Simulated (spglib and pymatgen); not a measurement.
Space group Pnma (No. 62); a = 7.1801 Å, b = 4.4983 Å, c = 7.7061 Å, α = β = γ = 90.00°

```csv
atom,site,symmetry,x,y,z
Nd,4c,.m.,0.0183,0.2500,0.8030
Ga,4c,.m.,0.1695,0.2500,0.4230
Pt,4c,.m.,0.2864,0.2500,0.0966
```

What layers does a cut along (010) meet, and what is the surface unit cell?

Surface mesh 7.180 Å × 7.706 Å, angle 90.0°, area 55.33 Å². The stacking repeats (up to a lateral shift) every 4.498 Å. Layers (atoms within 0.1 Å grouped), per mesh:

| layer | height (Å) | atoms | gap to next (Å) |
|---|---|---|---|
| 1 | 0.00 | Ga2 Nd2 Pt2 | 2.25 |
| 2 | 2.25 | Ga2 Nd2 Pt2 | 2.25 |

Structure: Materials Project mp-1103572, relaxed with DFT. By spglib and pymatgen, symprec 0.01 Å.
